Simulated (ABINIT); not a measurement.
Checking a run of ABINIT on GeS (F-43m, 2 atoms in the cell). The aim is a self-consistent single point with DFT, PBE, plane waves, norm-conserving pseudopotentials (PseudoDojo nc-sr-05 PBE standard).

Cell that was meant: a = 4.0333 Å, b = 4.0333 Å, c = 4.0333 Å, α = 60.00°, β = 60.00°, γ = 60.00°.

Part of the input:

```
ecut 39 Ha
occopt 7
tsmear 0.1 eV
nband 10
kptopt 1
ngkpt 5 5 5
nshiftk 1
```

Log, with long lists cut:

```
 Symmetries : space group F-4 3 m (#216); Bravais cF (face-center cubic)

 -outvars: echo values of preprocessed input variables --------
   [... lines left out ...]

 getcut: wavevector=  0.0000  0.0000  0.0000  ngfft=  45  45  45
         ecut(hartree)=     39.000   => boxcut(ratio)=   2.05353

12 -101130 2 -1 1148                          pspcod,pspxc,lmax,lloc,mmax
     nproj     2     2     2

12 -101130 2 -1 1560                          pspcod,pspxc,lmax,lloc,mmax
     nproj     2     2     2

   7.99063592E+02                                ecore*ucvol(ha*bohr**3)

_setup2: Arith. and geom. avg. npw (full set) are    3642.552    3642.543
--- !BeginCycle
solver: {iscf: 7, nstep: 100, nline: 4, wfoptalg: 0, }
tolerances: {toldfe: 1.00E-09, }
...

     iter   Etot(hartree)      deltaE(h)  residm     vres2
 ETOT  1  -94.204620875952    -9.420E+01 7.793E-01 7.637E+03
 ETOT  2  -98.324055823385    -4.119E+00 9.129E-02 1.540E+04
 ETOT  3  -100.09230669327    -1.768E+00 2.240E-02 1.643E+03
 ETOT  4  -100.17970893047    -8.740E-02 9.746E-03 1.087E+03
 ETOT  5  -100.24775392038    -6.804E-02 9.177E-04 5.401E+02
   [... 10 lines left out ...]
 ETOT 16  -100.31021815126    -2.067E-08 1.472E-09 2.422E-05
 ETOT 17  -100.31021815347    -2.213E-09 1.025E-09 1.228E-07
 ETOT 18  -100.31021815353    -5.932E-11 1.398E-10 2.962E-08
 ETOT 19  -100.31021815355    -1.774E-11 9.803E-11 1.987E-09
 At SCF step   19, etot is converged :
  for the second time, diff in etot=  1.774E-11 < toldfe=  1.000E-09

 Cartesian components of stress tensor (hartree/bohr^3)
  sigma(1 1)= -3.94443722E-04  sigma(3 2)=  0.00000000E+00
  sigma(2 2)= -3.94443722E-04  sigma(3 1)=  0.00000000E+00
  sigma(3 3)= -3.94443722E-04  sigma(2 1)=  0.00000000E+00

 ----iterations are completed or convergence reached----

 reduced coordinates (array xred) for    2 atoms
       0.249999998911      0.249999998911      0.249999998911
      -0.000000001089     -0.000000001089     -0.000000001089
 cartesian forces (eV/Angstrom) at end:
    1     -0.00000000000000    -0.00000000000000     0.00000000000000
    2      0.00000000000000     0.00000000000000    -0.00000000000000
   [... lines left out ...]
 Fermi (or HOMO) energy (hartree) =   0.17509   Average Vxc (hartree)=  -0.34571
 Fermi (or HOMO) energy (eV) =   4.76452   Average Vxc (eV)=  -9.40719
total_energy        : -1.00310218153545E+02
   [... lines left out ...]
total_energy_eV     : -2.72957985125646E+03
band_energy         : -8.59911948164207E+00
...

-Cartesian components of stress tensor (GPa)         [Pressure=  1.1605E+01 GPa]
- sigma(1 1)= -1.16049330E+01  sigma(3 2)=  0.00000000E+00
- sigma(2 2)= -1.16049330E+01  sigma(3 1)=  0.00000000E+00
- sigma(3 3)= -1.16049330E+01  sigma(2 1)=  0.00000000E+00

 Calculation completed.
```

**Question.** Is anything amiss in this input, and did it matter?

**Answer.** The run is not sound. The fault is too few bands. The band count has to hold all valence electrons, and a smeared run needs empty bands on top for the tail of the occupations. To fix it, raise the band count or leave it to the default. The run converged in 19 iterations without an error; against the sound input the free energy rises by 18.4 meV/atom and the pressure goes from 10.21 to 11.60 GPa.

An input that runs soundly differs in these lines (not the only fix; some lines may just follow from the change or write a value another way):
```diff
-nband 10
+nband 15
```

With that input, the run converged in 12 iterations: free energy E − TS -2729.62 eV; Fermi level (on the code's own zero) 4.21 eV; pressure 10.21 GPa (DFT, PBE, plane waves, norm-conserving pseudopotentials (PseudoDojo nc-sr-05 PBE standard)).

On the sound input: the starting cell was generated: these elements placed on a structure prototype, without a prior relaxation; it need not be a known phase or ordering of this composition. With a pressure of about 10 GPa the cell is away from its equilibrium volume at this level. The run gives no clean gap (levels at the Fermi energy touch, overlap or are partly filled at this smearing), which alone does not show that the compound is a metal.
